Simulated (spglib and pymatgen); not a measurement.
Simulated powder pattern, Co Kα, λ = 1.79026 Å (kinematic, ideal powder, no thermal factors, no anomalous dispersion; the 14 strongest lines at most, above 1 %, up to 2θ = 90°):

```csv
2θ (°),I/Imax (%)
28.52,29
34.60,22
39.95,100
44.67,22
46.27,17
56.48,12
58.34,14
59.04,13
65.61,11
66.27,11
75.91,7.8
81.42,13
85.58,9.9
86.18,9.5
```

Which structure gives this pattern?
(A) SmFeC2, Amm2 (No. 38), a = 3.7833 Å, b = 4.5568 Å, c = 6.0203 Å, α = β = γ = 90.00°
(B) Sm(GaFe)6, Immm (No. 71), a = 5.0212 Å, b = 8.6018 Å, c = 8.6466 Å, α = β = γ = 90.00°
(C) Sm4(FeB2)3, R-3m, hexagonal axes (No. 166), a = b = 5.3575 Å, c = 22.3438 Å, α = β = 90.00°, γ = 120.00°
(D) Sm3GaC, Pm-3m (No. 221), a = b = c = 5.0022 Å, α = β = γ = 90.00°

A, SmFeC2, Amm2 (No. 38), a = 3.7833 Å, b = 4.5568 Å, c = 6.0203 Å, α = β = γ = 90.00°

Other candidates: Sm3GaC, DFT-relaxed, Materials Project mp-10602; Sm4(FeB2)3, DFT-relaxed, Materials Project mp-1104274; Sm(GaFe)6, DFT-relaxed, Materials Project mp-1219387.

Coordinates from mp-999178 of the Materials Project (computed, not measured). Worked out with spglib and pymatgen to 0.01 Å.
